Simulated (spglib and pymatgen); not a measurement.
Lu5Bi3 in Pnma

Space group Pnma (No. 62); a = 8.0605 Å, b = 9.2847 Å, c = 11.7286 Å, α = 90.00°, β = 90.00°, γ = 90.00°

```tsv
atom	site	symmetry	x	y	z
Lu	4c	.m.	0.0222	0.2500	0.5109
Lu	4c	.m.	0.3558	0.2500	0.2831
Lu	4c	.m.	0.1862	0.2500	0.7849
Lu	8d	1	0.1921	0.0676	0.0597
Bi	4c	.m.	0.0979	0.7500	0.0424
Bi	8d	1	0.0654	0.0037	0.3254
```

Q: List all atoms of the conventional cell.

A: 32 atoms, in fractional coordinates:

```
atom       x       y       z
----  ------  ------  ------
Lu    0.0222  0.2500  0.5109
Lu    0.4778  0.7500  0.0109
Lu    0.5222  0.2500  0.9891
Lu    0.9778  0.7500  0.4891
Lu    0.1442  0.7500  0.7831
Lu    0.3558  0.2500  0.2831
Lu    0.6442  0.7500  0.7169
Lu    0.8558  0.2500  0.2169
Lu    0.1862  0.2500  0.7849
Lu    0.3138  0.7500  0.2849
Lu    0.6862  0.2500  0.7151
Lu    0.8138  0.7500  0.2151
Lu    0.1921  0.0676  0.0597
Lu    0.1921  0.4324  0.0597
Lu    0.3079  0.5676  0.5597
Lu    0.3079  0.9324  0.5597
Lu    0.6921  0.0676  0.4403
Lu    0.6921  0.4324  0.4403
Lu    0.8079  0.5676  0.9403
Lu    0.8079  0.9324  0.9403
Bi    0.0979  0.7500  0.0424
Bi    0.4021  0.2500  0.5424
Bi    0.5979  0.7500  0.4576
Bi    0.9021  0.2500  0.9576
Bi    0.0654  0.0037  0.3254
Bi    0.0654  0.4963  0.3254
Bi    0.4346  0.5037  0.8254
Bi    0.4346  0.9963  0.8254
Bi    0.5654  0.0037  0.1746
Bi    0.5654  0.4963  0.1746
Bi    0.9346  0.5037  0.6746
Bi    0.9346  0.9963  0.6746
```

Structure: Materials Project mp-1210607, relaxed with DFT. Worked out with spglib and pymatgen to 0.01 Å.
